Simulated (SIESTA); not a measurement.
Band structure of InP (P1, 2 atoms in the cell).

```
CELL_PARAMETERS angstrom
      0.00000     2.95198     2.95198
      2.95198     0.00000     2.95198
      2.95198     2.95198     0.00000
ATOMIC_POSITIONS crystal
  In 0.99855 0.99934 0.99960
  P  0.25145 0.25066 0.25040
```

Method of the run: GGA PBE, numerical atomic orbitals DZP, PseudoDojo PBE standard norm-conserving potentials (rewritten from UPF to PSML) in SIESTA.

Settings: XC.functional = GGA; XC.authors = PBE; potentials = PseudoDojo PBE standard; PAO.BasisSize = DZP; PAO.EnergyShift = 0.01 Ry; MeshCutoff = 300 Ry; kgrid.MonkhorstPack = 8 8 8; OccupationFunction = FD; ElectronicTemperature = 580.23 K; MaxSCFIterations = 150; SCF.Mixer.Method = Pulay; SCF.Mixer.Weight = 0.2; SCF.Mixer.History = 6; SCF.DM.Tolerance = 1.0E-04.

The starting cell comes from a database of computed structures (which also holds hypothetical and non-ambient phases and stackings), without a prior relaxation at this level. Its atoms were displaced at random from the sites of space group no. 216. Values carry the incompleteness of an atom-centred basis.

Q: Predict the gap along the standard path and the places of the band edges.

A: The gap along the path is 0.73 eV, direct at Γ to within 0.01 eV.

Levels in eV from the top of the valence band on the path, bands 6 to 10:
| point | 6 | 7 | 8 | 9 | 10 |
|---|---|---|---|---|---|
| Γ | -11.41 | -0.07 | -0.05 | 0.00 | 0.73 |
| X | -9.17 | -5.76 | -2.32 | -2.30 | 1.72 |
| W | -9.09 | -5.62 | -2.95 | -2.88 | 4.29 |
| K | -9.18 | -5.61 | -3.27 | -1.95 | 2.29 |
| L | -9.81 | -5.67 | -1.00 | -0.98 | 1.42 |
| U | -9.18 | -5.61 | -3.27 | -1.95 | 2.29 |

Higher empty bands are left out: an atom-centred basis made for the valence describes them poorly.
